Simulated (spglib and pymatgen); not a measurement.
LiMnO2: monoclinic, a = 5.4407 Å, b = 2.8099 Å, c = 5.3578 Å, α = 90.00°, β = 116.23°, γ = 90.00°.

Give the spacings of the planes (3 1 -1) and (021) and the angle between them.

d(3 1 -1) = 1.517 Å, d(021) = 1.349 Å, angle between normals 57.0°; both lie in the zone [1 -1 2].

Compute d for (-1 1 2) and (232) and their interplanar angle.

d(-1 1 2) = 1.937 Å, d(232) = 0.783 Å, angle between normals 39.8°; both lie in the zone [-4 6 -5].

Compute d for (3 -2 1) and (-1 -1 2) and their interplanar angle.

d(3 -2 1) = 0.980 Å, d(-1 -1 2) = 1.937 Å, angle between normals 54.2°; both lie in the zone [-3 -7 -5].

Structure: Materials Project mp-754656, relaxed with DFT. Analysis: spglib and pymatgen, 0.01 Å.
